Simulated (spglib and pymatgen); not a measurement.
# Sc₃Ga: a form to analyse

```
CELL_PARAMETERS angstrom
      6.22550     0.00000     0.00000
     -3.11275     5.39144     0.00000
      0.00000     0.00000     5.04701
ATOMIC_POSITIONS crystal
  Sc 0.34370 0.17185 0.75000
  Sc 0.65630 0.82815 0.25000
  Sc 0.17185 0.34370 0.25000
  Sc 0.82815 0.65630 0.75000
  Sc 0.82815 0.17185 0.75000
  Sc 0.17185 0.82815 0.25000
  Ga 0.66667 0.33333 0.25000
  Ga 0.33333 0.66667 0.75000
```

Task: Compute the reciprocal basis b1, b2, b3 (a_i·b_j = 2π δ_ij).

Result: rows in 1/Å:
```
1.0093  0.5827  0.0000
0.0000  1.1654  0.0000
0.0000  0.0000  1.2449
```

Zone volume 1.464 Å⁻³.

Task: How many irreducible k-points remain of a Γ-centred 8×8×9 mesh, with time reversal?

Result: 50 of 576.

The structure is the DFT-relaxed one (GGA, GGA+U or r2SCAN) of Materials Project entry mp-1186968. Worked out with spglib and pymatgen to 0.01 Å.
